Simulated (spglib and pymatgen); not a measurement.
```cif
data_In6Pd10
_chemical_formula_sum 'In6 Pd10'
_space_group_name_H-M_alt 'Pbam'
_space_group_IT_number 55
_space_group_name_Hall '-P 2 2ab'
_cell_length_a 5.68314
_cell_length_b 11.21462
_cell_length_c 4.22292
_cell_angle_alpha 90.000
_cell_angle_beta 90.000
_cell_angle_gamma 90.000
loop_
_atom_site_label
_atom_site_type_symbol
_atom_site_symmetry_multiplicity
_atom_site_Wyckoff_symbol
_atom_site_fract_x
_atom_site_fract_y
_atom_site_fract_z
_atom_site_occupancy
In1 In 4 h 0.18056 0.35699 0.50000 1
In2 In 2 a 0.00000 0.00000 0.00000 1
Pd1 Pd 4 h 0.20225 0.10939 0.50000 1
Pd2 Pd 4 g 0.43600 0.25614 0.00000 1
Pd3 Pd 2 c 0.00000 0.50000 0.00000 1
```

Decompose the zone-centre vibrations into irreducible representations and say which are IR or Raman active.

Point group mmm, 16 atoms in the primitive cell, 48 modes. Γ = 6Ag + 6B1g + 3B2g + 3B3g + 5Au + 5B1u + 10B2u + 10B3u. Acoustic: B1u + B2u + B3u. IR active: 4B1u + 9B2u + 9B3u. Raman active: 6Ag + 6B1g + 3B2g + 3B3g. Silent: 5Au. (Labels as in phonopy's character tables, standard setting.)

The structure is the DFT-relaxed one (GGA, GGA+U or r2SCAN) of Materials Project entry mp-22146. By spglib and pymatgen, symprec 0.01 Å.
